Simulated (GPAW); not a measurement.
**Worked example: self-consistent single point of a (110) slab of Na (cut from a parent of space group no. 229; 2 atoms in the cell) in GPAW**

Method of the run: PBE, GPAW PAW datasets PBE (gpaw-data 1.0.1) (plane waves; GPAW).

The input file:

```python
from ase import Atoms
from ase.units import GPa
from gpaw import GPAW, PW, FermiDirac

atoms = Atoms(['Na', 'Na'],
              cell=[[3.707715, 0.000000, 0.000000],
                    [-4.943619, 3.495667, 0.000000],
                    [0.000000, 0.000000, 17.027281]],
              scaled_positions=[[1.000000, 0.500000, 0.411105],
                                [0.000000, 0.000000, 0.588895]],
              pbc=True)

calc = GPAW(mode=PW(850),
            xc='PBE',
            kpts=(7, 7, 1),
            occupations=FermiDirac(0.1),
            nbands=-10,
            convergence={'forces': 0.001},
            symmetry={'symmorphic': False, 'tolerance': 0.0005},
            maxiter=150,
            txt='-')

atoms.calc = calc

energy = atoms.get_potential_energy()
print('Energy (eV):', round(energy, 6))
forces = atoms.get_forces()
print('Forces (eV/Ang):')
print(forces.round(5))
stress = atoms.get_stress()
print('Stress (GPa, Voigt):', (stress / GPa).round(4))
```

Output, abridged:

```
Input parameters:
  convergence: {forces: 0.001}
  kpts: [7 7 1]
  maxiter: 150
  mode: {ecut: 850.0,
         name: pw}
  nbands: -10
  occupations: {fixmagmom: False,
                name: fermi-dirac,
                width: 0.1}
  symmetry: {symmorphic: False,
             tolerance: 0.0005}
  xc: PBE

species:
  Na:
    name: Sodium
    Z: 11.0
    valence: 7
    core: 4
    charge: 0.0
    file: Na.PBE.gz

    # Using partial waves for Na as LCAO basis

Reference energy: -8837.220995  # eV

Spin-paired calculation

site-packages/gpaw/utilities/gpts.py:44: UserWarning: Initial realspace grid (25,42,120) inconsistent with symmetries.
site-packages/gpaw/utilities/gpts.py:71: UserWarning: Using symmetrized grid: (42,42,120).

  warnings.warn('Using symmetrized grid: ({},{},{}).\n'.format(*N_c))
Convergence criteria:
 Maximum [total energy] change in last 3 cyles: 0.0005 eV / valence electron
 Maximum integral of absolute [dens]ity change: 0.0001 electrons / valence electron
 Maximum integral of absolute [eigenst]ate change: 4e-08 eV^2 / valence electron
 Maximum change in the atomic [forces] across last 2 cycles: 0.001 eV/Ang OR
Maximum error relative to the maximum force is below inf
 Maximum number of scf [iter]ations: 150

Symmetries present (total): 8
Symmetries with fractional translations: 4
49 k-points: 7 x 7 x 1 Monkhorst-Pack grid
16 k-points in the irreducible part of the Brillouin zone
       k-points in crystal coordinates                weights
   0:     0.00000000    0.00000000    0.00000000          1/49
   1:     0.14285714   -0.28571429    0.00000000          2/49
   2:     0.14285714   -0.14285714    0.00000000          4/49
   [... 7 lines left out ...]
          ...
  15:     0.42857143    0.42857143    0.00000000          4/49

Wave functions: Plane wave expansion
  Cutoff energy: 850.000 eV
  Number of coefficients (min, max): 12391, 12452
  Pulay-stress correction: 0.000000 eV/Ang^3 (de/decut=0.000000)

Occupation numbers: Fermi-Dirac:
  width: 0.1000  # eV

Eigensolver

Densities:
  Coarse grid: 42*42*120 grid
  Fine grid: 84*84*240 grid
  Total Charge: 0.000000

Density mixing:
  Method: separate
  Backend: pulay
  Linear mixing parameter: 0.05
  old densities: 5
  Damping of long wavelength oscillations: 50

Hamiltonian:
  XC and Coulomb potentials evaluated on a 84*84*240 grid
  External potential:
    NoExternalPotential

XC parameters: PBE with 2 nearest neighbor stencil

Number of atoms: 2
Number of atomic orbitals: 14
Number of bands in calculation: 17
Number of valence electrons: 14
Bands to converge: occupied

Density initialized from atomic densities
  14 bands from LCAO basis set
  3 bands from random numbers

Atomic positions and initial magnetic moments

Positions:
   0 Na     1.235905    1.747834    7.000000    ( 0.0000,  0.0000,  0.0000)
   1 Na     0.000000    0.000000   10.027281    ( 0.0000,  0.0000,  0.0000)

Unit cell:
           periodic     x           y           z      points  spacing
  1. axis:    yes    3.707715    0.000000    0.000000    42     0.0510
  2. axis:    yes   -4.943619    3.495667    0.000000    42     0.0832
  3. axis:    yes    0.000000    0.000000   17.027281   120     0.1419

  Lengths:   3.707715   6.054672  17.027281
  Angles:   90.000000  90.000000 144.735607

Effective grid spacing dv^(1/3) = 0.1014

     iter     time        total  log10-change:
                         energy   eigst   dens  force
iter:   1 --:--:--    -2.335168
iter:   2 --:--:--    -2.334169   -1.39  -1.51
iter:   3 --:--:--    -2.313549   -1.96  -1.55
iter:   4 --:--:--    -2.316153   -2.60  -1.88
iter:   5 --:--:--    -2.314987c  -2.84  -1.92
iter:   6 --:--:--    -2.314290c  -3.60  -2.68
iter:   7 --:--:--    -2.313306c  -3.93  -2.93
iter:   8 --:--:--    -2.313260c  -4.64  -3.30
iter:   9 --:--:--    -2.313262c  -5.29  -3.48
iter:  10 --:--:--    -2.313266c  -5.50  -3.50
iter:  11 --:--:--    -2.313261c  -5.99  -4.12c
iter:  12 --:--:--    -2.313261c  -6.66  -4.61c
iter:  13 --:--:--    -2.313261c  -7.11  -4.62c
iter:  14 --:--:--    -2.313261c  -7.37  -4.69c
iter:  15 --:--:--    -2.313261c  -8.05c -4.88c
iter:  16 --:--:--    -2.313261c  -8.61c -5.13c -4.52c

Converged after 16 iterations.

Dipole moment: (0.000000, -0.000000, -0.000000) |e|*Ang

Energy contributions relative to reference atoms: (reference = -8837.220995)

Kinetic:         +1.254524
Potential:       -1.281206
External:        +0.000000
XC:              -2.204880
Entropy (-ST):   -0.037237
Local:           -0.063081
SIC:             +0.000000
--------------------------
Free energy:     -2.331879
Extrapolated:    -2.313261

Showing only first 2 kpts
 Kpt  Band  Eigenvalues  Occupancy
  0     5    -26.90699    2.00000
  0     6     -4.37181    2.00000
  0     7     -2.82232    1.99992
  0     8     -1.00290    0.00065

  1     5    -26.90890    2.00000
  1     6     -4.02879    2.00000
  1     7     -2.48309    1.99770
  1     8     -0.68078    0.00003

Fermi level: -1.80651

No gap
No difference between direct/indirect transitions
Energy (eV): -2.313261

Forces in eV/Ang:
  0 Na   -0.00000    0.00000    0.05928
  1 Na   -0.00000    0.00000   -0.05928

Stress tensor:
     0.001298     0.000998     0.000000
     0.000998     0.002003    -0.000000
     0.000000    -0.000000     0.000808
Stress (GPa, Voigt): [ 0.208   0.321   0.1294 -0.      0.      0.1598]
```

The run converged in 16 iterations. GPAW prints stress with tension positive.

The starting cell has typed, rounded lattice constants, without a prior relaxation at this level. The slab is cut from that crystal, and its faces are unrelaxed. Its lattice was rescaled by up to half a per cent.

Cost on one core of a shared machine: roughly 2 min.
